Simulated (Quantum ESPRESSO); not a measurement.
# EuGe: which magnetic order is lowest, part 2 of 3

Aim: find out which collinear order of EuGe costs least.

Quantum ESPRESSO 7.5; PBE with U = 6 eV on Eu f (atomic projectors); plane waves with SSSP 1.3 efficiency PBE potentials, no spin-orbit coupling.

So far, absolute magnetization (μB): step 2 (run 1 (ferro ++)) 14.6.

### Step 3. Run 2, typed as antiferro +−

File pw.in:

```
&CONTROL
  calculation = 'scf'
  prefix = 'pwscf'
  outdir = './tmp'
  pseudo_dir = './pseudo'
  disk_io = 'nowf'
  tprnfor = .true.
  tstress = .true.
/
&SYSTEM
  ibrav = 0
  celldm(1) = 8
  nat = 4
  ntyp = 3
  ecutwfc = 50
  ecutrho = 400
  nbnd = 41
  occupations = 'smearing'
  smearing = 'fd'
  degauss = 0.00367493
  nspin = 2
  starting_magnetization(1) = 0.4118
  starting_magnetization(2) = -0.4118
  starting_magnetization(3) = 0
/
&ELECTRONS
  conv_thr = 8d-09
  electron_maxstep = 150
  mixing_beta = 0.3
/
ATOMIC_SPECIES
Eu1   151.9640 Eu.paw.z_17.atompaw.wentzcovitch.v1.2.upf
Eu2   151.9640 Eu.paw.z_17.atompaw.wentzcovitch.v1.2.upf
Ge     72.6300 ge_pbe_v1.4.uspp.F.UPF
CELL_PARAMETERS alat
   0.5486572719270   -1.3211416026533    0.0000000000000
   0.5486572719270    1.3211416026533    0.0000000000000
   0.0000000000000    0.0000000000000    0.9602620176762
ATOMIC_POSITIONS crystal
Eu1     0.1395580900    0.8604419100    0.7500000000
Eu2     0.8604419100    0.1395580900    0.2500000000
Ge      0.4279420400    0.5720579600    0.7500000000
Ge      0.5720579600    0.4279420400    0.2500000000
K_POINTS automatic
8 8 8 0 0 0
HUBBARD {atomic}
U Eu1-4f 6.0000
U Eu2-4f 6.0000
```

Command:

```bash
$ OMP_NUM_THREADS=1 mpirun -n 4 pw.x -nk 4 -in pw.in > pw.out
```

What it wrote:

```text
[banner, memory and clock lines left out]
Program PWSCF v.7.5 starts

     file Eu.paw.z_17.atompaw.wentzcovitch.v1.2.upf: wavefunction(s)  6S 0P 5D 0D 4F 0F renormalized
     file Eu.paw.z_17.atompaw.wentzcovitch.v1.2.upf: wavefunction(s)  6S 0P 5D 0D 4F 0F renormalized
     Message from routine setup:
     using ibrav=0 with symmetry is DISCOURAGED, use correct ibrav instead

     bravais-lattice index     =            0
     lattice parameter (alat)  =       8.0000  a.u.
     unit-cell volume          =     712.7549 (a.u.)^3
     number of atoms/cell      =            4
     number of atomic types    =            3
     number of electrons       =        62.00
     number of Kohn-Sham states=           41
     kinetic-energy cutoff     =      50.0000  Ry
     charge density cutoff     =     400.0000  Ry
     scf convergence threshold =      8.0E-09
     mixing beta               =       0.3000
     number of iterations used =            8  plain     mixing
     Exchange-correlation=  SLA  PW   PBX  PBC
                           (   1   4   3   4   0   0   0)
     Hubbard projectors: atomic
     Hubbard parameters of DFT+U (Dudarev formulation) in eV:
     U(Eu1-4f) =  6.0000
     U(Eu2-4f) =  6.0000

     Internal variables: lda_plus_u =T, lda_plus_u_kind = 0

     Internal variables: orbital_resolved =F, hub_pot_fix =F, apply_U = F

     celldm(1)=   8.000000  celldm(2)=   0.000000  celldm(3)=   0.000000
     celldm(4)=   0.000000  celldm(5)=   0.000000  celldm(6)=   0.000000

     crystal axes: (cart. coord. in units of alat)
               a(1) = (   0.548657  -1.321142   0.000000 )
               a(2) = (   0.548657   1.321142   0.000000 )
               a(3) = (   0.000000   0.000000   0.960262 )

     reciprocal axes: (cart. coord. in units 2 pi/alat)
               b(1) = (  0.911316 -0.378461  0.000000 )
               b(2) = (  0.911316  0.378461 -0.000000 )
               b(3) = ( -0.000000  0.000000  1.041382 )

     PseudoPot. # 1 for Eu read from file:
     Eu.paw.z_17.atompaw.wentzcovitch.v1.2.upf
     Pseudo is Projector augmented-wave + core cor, Zval = 17.0

     PseudoPot. # 2 for Eu read from file:
     Eu.paw.z_17.atompaw.wentzcovitch.v1.2.upf
     Pseudo is Projector augmented-wave + core cor, Zval = 17.0

     PseudoPot. # 3 for Ge read from file:
     ge_pbe_v1.4.uspp.F.UPF
     Pseudo is Ultrasoft + core correction, Zval = 14.0

     atomic species   valence    mass     pseudopotential
     Eu1              17.00   151.96400     Eu( 1.00)
     Eu2              17.00   151.96400     Eu( 1.00)
     Ge               14.00    72.63000     Ge( 1.00)

     Starting magnetic structure
     atomic species   magnetization
     Eu1             0.412
     Eu2            -0.412
     Ge              0.000

      4 Sym. Ops. (no inversion) found ( 2 have fractional translation)

   Cartesian axes

     site n.     atom                  positions (alat units)
         1        Eu1    tau(   1) = (   0.5486573   0.9523896   0.7201965  )
         2        Eu2    tau(   2) = (   0.5486573  -0.9523896   0.2400655  )
         3        Ge     tau(   3) = (   0.5486573   0.1903975   0.7201965  )
         4        Ge     tau(   4) = (   0.5486573  -0.1903975   0.2400655  )

     number of k points=   105  Fermi-Dirac smearing, width (Ry)=  0.0037

     Number of k-points >= 100: set verbosity='high' to print them.

     Dense  grid:    96249 G-vectors     FFT dimensions: (  75,  75,  50)

     Smooth grid:    33983 G-vectors     FFT dimensions: (  54,  54,  36)

     Generating pointlists ...
     new r_m :   0.3096 (alat units)  2.4769 (a.u.) for type    1
     new r_m :   0.3096 (alat units)  2.4769 (a.u.) for type    2
     new r_m :   0.2528 (alat units)  2.0223 (a.u.) for type    3

     Initial potential from superposition of free atoms

     starting charge      61.9888, renormalised to      62.0000

     STARTING HUBBARD OCCUPATIONS:

     =================== HUBBARD OCCUPATIONS ===================
     ------------------------ ATOM    1 ------------------------
     Tr[ns(  1)] (up, down, total) =   6.00000  0.00000  6.00000
     Atomic magnetic moment for atom   1 =   6.00000
     [... lines left out ...]
     ------------------------ ATOM    2 ------------------------
     Tr[ns(  2)] (up, down, total) =   0.00000  6.00000  6.00000
     Atomic magnetic moment for atom   2 =  -6.00000
     [... lines left out ...]
     Number of occupied Hubbard levels =   12.0000

     Atomic wfc used for Hubbard projectors are NOT orthogonalized

     Starting wfcs are   82 randomized atomic wfcs
     Checking if some PAW data can be deallocated...

     Self-consistent Calculation

     iteration #  1     ecut=    50.00 Ry     beta= 0.30
     Davidson diagonalization with overlap
     ethr =  1.00E-02,  avg # of iterations =  2.0

     =================== HUBBARD OCCUPATIONS ===================
     ------------------------ ATOM    1 ------------------------
     Tr[ns(  1)] (up, down, total) =   7.00038  0.01494  7.01532
     Atomic magnetic moment for atom   1 =   6.98544
     [... lines left out ...]
     ------------------------ ATOM    2 ------------------------
     Tr[ns(  2)] (up, down, total) =   0.01499  6.99943  7.01443
     Atomic magnetic moment for atom   2 =  -6.98444
     [... lines left out ...]
     Number of occupied Hubbard levels =   14.0297

     total energy              =   -1712.20305200 Ry
     estimated scf accuracy    <       1.05421299 Ry

     total magnetization       =     0.01 Bohr mag/cell
     absolute magnetization    =    14.77 Bohr mag/cell

     iteration #  2     ecut=    50.00 Ry     beta= 0.30
     Davidson diagonalization with overlap
     ethr =  1.70E-03,  avg # of iterations =  7.8

     total energy              =   -1712.43925273 Ry
     estimated scf accuracy    <       0.21626779 Ry

     total magnetization       =    -0.00 Bohr mag/cell
     absolute magnetization    =    14.51 Bohr mag/cell

     [... further iterations left out ...]

     iteration # 12     ecut=    50.00 Ry     beta= 0.30
     Davidson diagonalization with overlap
     ethr =  1.16E-10,  avg # of iterations =  6.2

     total energy              =   -1712.52238346 Ry
     estimated scf accuracy    <       0.00000001 Ry

     total magnetization       =     0.00 Bohr mag/cell
     absolute magnetization    =    14.22 Bohr mag/cell

     iteration # 13     ecut=    50.00 Ry     beta= 0.30
     Davidson diagonalization with overlap
     ethr =  2.14E-11,  avg # of iterations =  5.0

     Magnetic moment per site  (integrated on atomic sphere of radius R)
     atom   1 (R=0.310)  charge= 15.0370  magn=  6.8969
     atom   2 (R=0.310)  charge= 15.0370  magn= -6.8969
     atom   3 (R=0.253)  charge= 12.1226  magn=  0.0081
     atom   4 (R=0.253)  charge= 12.1226  magn= -0.0081

     End of self-consistent calculation

     =================== HUBBARD OCCUPATIONS ===================
     ------------------------ ATOM    1 ------------------------
     Tr[ns(  1)] (up, down, total) =   6.91706  0.00889  6.92595
     Atomic magnetic moment for atom   1 =   6.90817
     [... lines left out ...]
     ------------------------ ATOM    2 ------------------------
     Tr[ns(  2)] (up, down, total) =   0.00889  6.91706  6.92595
     Atomic magnetic moment for atom   2 =  -6.90817
     [... lines left out ...]
     Number of occupied Hubbard levels =   13.8519

     Number of k-points >= 100: set verbosity='high' to print the bands.

     the Fermi energy is    11.1798 ev

!    total energy              =   -1712.52238352 Ry
     estimated scf accuracy    <          6.9E-09 Ry
     smearing contrib. (-TS)   =      -0.00105057 Ry
     internal energy E=F+TS    =   -1712.52133296 Ry

     The total energy is F=E-TS. E is the sum of the following terms:
     one-electron contribution =    -420.75909097 Ry
     hartree contribution      =     266.03829861 Ry
     xc contribution           =    -159.53557764 Ry
     ewald contribution        =    -484.81006713 Ry
     Hubbard energy            =       0.04004091 Ry
     one-center paw contrib.   =    -913.49493673 Ry

     total magnetization       =     0.00 Bohr mag/cell
     absolute magnetization    =    14.22 Bohr mag/cell

     convergence has been achieved in  13 iterations

     Forces acting on atoms (cartesian axes, Ry/au):

     atom    1 type  1   force =    -0.00000000    0.00092347    0.00000000
     atom    2 type  2   force =    -0.00000000   -0.00092039    0.00000000
     atom    3 type  3   force =    -0.00000000   -0.00037973    0.00000000
     atom    4 type  3   force =    -0.00000000    0.00037666    0.00000000

     Total force =     0.001409     Total SCF correction =     0.000153
     SCF correction compared to forces is large: reduce conv_thr to get better values

     Computing stress (Cartesian axis) and pressure

          total   stress  (Ry/bohr**3)                   (kbar)     P=       25.78
   0.00018713   0.00000000   0.00000000           27.53        0.00        0.00
   0.00000000   0.00015448   0.00000000            0.00       22.73        0.00
   0.00000000   0.00000000   0.00018421            0.00        0.00       27.10
```

The job ended after 3.4 min (4 MPI ranks of AMD EPYC 9R14 (Zen 4), shared host; peak memory 2.1 GiB).

Spin moment in the atom's sphere by atom:

```
atom  spin moment in the atom's sphere (μB)
 Eu1                                   6.90
 Eu2                                  -6.90
 Ge3                                   0.01
 Ge4                                  -0.01
```

Read from the output:

```
smearing term TS       : 0.01429 eV
pressure               : 2.578 GPa
magnetization          : 0 μB
absolute magnetization : 14.22 μB
final state            : antiferromagnetic
```

### Step 4. Run 3 (antiferro q=(0,0,1/2) +−+−)

This order needs a doubled cell of 8 atoms. The wavevector q is in fractions of the reciprocal vectors of the crystal's primitive cell, as the cells of these inputs are built from it; moments change sign between cells as cos(2π q·R).

File pw.in:

```
&CONTROL
  calculation = 'scf'
  prefix = 'pwscf'
  outdir = './tmp'
  pseudo_dir = './pseudo'
  disk_io = 'nowf'
  tprnfor = .true.
  tstress = .true.
/
&SYSTEM
  ibrav = 0
  celldm(1) = 8
  nat = 8
  ntyp = 3
  ecutwfc = 50
  ecutrho = 400
  nbnd = 77
  occupations = 'smearing'
  smearing = 'fd'
  degauss = 0.00367493
  nspin = 2
  starting_magnetization(1) = 0.4118
  starting_magnetization(2) = -0.4118
  starting_magnetization(3) = 0
/
&ELECTRONS
  conv_thr = 1.6d-08
  electron_maxstep = 150
  mixing_beta = 0.3
/
ATOMIC_SPECIES
Eu1   151.9640 Eu.paw.z_17.atompaw.wentzcovitch.v1.2.upf
Eu2   151.9640 Eu.paw.z_17.atompaw.wentzcovitch.v1.2.upf
Ge     72.6300 ge_pbe_v1.4.uspp.F.UPF
CELL_PARAMETERS alat
   0.5486572719270   -1.3211416026533    0.0000000000000
   0.5486572719270    1.3211416026533    0.0000000000000
   0.0000000000000    0.0000000000000    1.9205240353525
ATOMIC_POSITIONS crystal
Eu1     0.1395580900    0.8604419100    0.3750000000
Eu2     0.1395580900    0.8604419100    0.8750000000
Eu1     0.8604419100    0.1395580900    0.1250000000
Eu2     0.8604419100    0.1395580900    0.6250000000
Ge      0.4279420400    0.5720579600    0.3750000000
Ge      0.4279420400    0.5720579600    0.8750000000
Ge      0.5720579600    0.4279420400    0.1250000000
Ge      0.5720579600    0.4279420400    0.6250000000
K_POINTS automatic
8 8 4 0 0 0
HUBBARD {atomic}
U Eu1-4f 6.0000
U Eu2-4f 6.0000
```

What it wrote:

```text
     [... lines left out ...]
Program PWSCF v.7.5 starts
     [... lines left out ...]
     number of atoms/cell      =            8
     [... lines left out ...]
     number of electrons       =       124.00
     number of Kohn-Sham states=           77
     kinetic-energy cutoff     =      50.0000  Ry
     charge density cutoff     =     400.0000  Ry
     scf convergence threshold =      1.6E-08
     [... lines left out ...]
      4 Sym. Ops., with inversion, found ( 2 have fractional translation)
     [... lines left out ...]
     number of k points=    78  Fermi-Dirac smearing, width (Ry)=  0.0037
     [... lines left out ...]
     iteration # 15     ecut=    50.00 Ry     beta= 0.30
     [... lines left out ...]
     Magnetic moment per site  (integrated on atomic sphere of radius R)
     atom   1 (R=0.310)  charge= 15.0370  magn=  6.9107
     atom   2 (R=0.310)  charge= 15.0370  magn= -6.9107
     atom   3 (R=0.310)  charge= 15.0370  magn=  6.9107
     atom   4 (R=0.310)  charge= 15.0370  magn= -6.9107
     atom   5 (R=0.253)  charge= 12.1223  magn= -0.0139
     atom   6 (R=0.253)  charge= 12.1223  magn=  0.0139
     atom   7 (R=0.253)  charge= 12.1223  magn= -0.0139
     atom   8 (R=0.253)  charge= 12.1223  magn=  0.0139
     [... lines left out ...]
     Tr[ns(  1)] (up, down, total) =   6.91598  0.00884  6.92482
     [... lines left out ...]
     Tr[ns(  2)] (up, down, total) =   0.00884  6.91598  6.92481
     [... lines left out ...]
     Tr[ns(  3)] (up, down, total) =   6.91598  0.00884  6.92482
     [... lines left out ...]
     Tr[ns(  4)] (up, down, total) =   0.00884  6.91598  6.92481
     [... lines left out ...]
     the Fermi energy is    11.1632 ev
!    total energy              =   -3425.04708641 Ry
     estimated scf accuracy    <          9.7E-09 Ry
     smearing contrib. (-TS)   =      -0.00204572 Ry
     [... lines left out ...]
     total magnetization       =    -0.00 Bohr mag/cell
     absolute magnetization    =    28.73 Bohr mag/cell
     convergence has been achieved in  15 iterations
     [... lines left out ...]
     Total force =     0.001255     Total SCF correction =     0.000165
     [... lines left out ...]
          total   stress  (Ry/bohr**3)                   (kbar)     P=       23.61
     [... lines left out ...]
```

It took 14 min on 4 MPI ranks; peak memory 4.7 GiB; 55 min of CPU time.

Spin moment in the atom's sphere by atom:

```
atom  spin moment in the atom's sphere (μB)
 Eu1                                   6.91
 Eu2                                  -6.91
 Eu3                                   6.91
 Eu4                                  -6.91
 Ge5                                  -0.01
 Ge6                                   0.01
 Ge7                                  -0.01
 Ge8                                   0.01
```

Numbers from this step:

- smearing term TS: 0.02783 eV
- pressure: 2.361 GPa
- magnetization: 0 μB
- absolute magnetization: 28.73 μB
- final state: antiferromagnetic

(Continued in part 3 of 3.)

[Logs and program files are shortened in this print: banners, set-up blocks, solver, clock and traceback lines can be left out without a mark of their own.]

[Logs are printed without paths, hosts, clocks, repeated set-up lines and the standing remarks that a program may print on its own settings, such as how far it seeks lower states.]

[Hosts, paths, dates, database ids (printed as entryN), source tags and the programs' standing remarks are cut or masked in the printed files.]

[Where a cell is said to come from a database of computed structures, the database is the Materials Project.]
